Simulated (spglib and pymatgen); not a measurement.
```cif
data_K2O16S4Sc2
_chemical_formula_sum 'K2 Sc2 S4 O16'
_space_group_name_H-M_alt 'C2/m'
_space_group_IT_number 12
_space_group_name_Hall '-C 2y'
_cell_length_a 8.54101
_cell_length_b 5.36898
_cell_length_c 8.18279
_cell_angle_alpha 90.000
_cell_angle_beta 94.652
_cell_angle_gamma 90.000
loop_
_atom_site_label
_atom_site_type_symbol
_atom_site_symmetry_multiplicity
_atom_site_Wyckoff_symbol
_atom_site_fract_x
_atom_site_fract_y
_atom_site_fract_z
_atom_site_occupancy
K1 K 2 c 0.50000 0.50000 0.50000 1
Sc1 Sc 2 a 0.00000 0.00000 0.00000 1
S1 S 4 i 0.36947 0.00000 0.20248 1
O1 O 4 i 0.31353 0.00000 0.36620 1
O2 O 8 j 0.46945 0.22596 0.18034 1
O3 O 4 i 0.24015 0.00000 0.06890 1
```

**Question.** Do the factor-group analysis of the Γ-point phonons.

**Answer.** Point group 2/m, 12 atoms in the primitive cell, 36 modes. Γ = 9Ag + 6Bg + 8Au + 13Bu. Acoustic: Au + 2Bu. IR active: 7Au + 11Bu. Raman active: 9Ag + 6Bg. Silent: none. (Labels as in phonopy's character tables, standard setting.)

The structure is the DFT-relaxed one (GGA, GGA+U or r2SCAN) of Materials Project entry mp-1211342. Worked out with spglib and pymatgen to 0.01 Å.
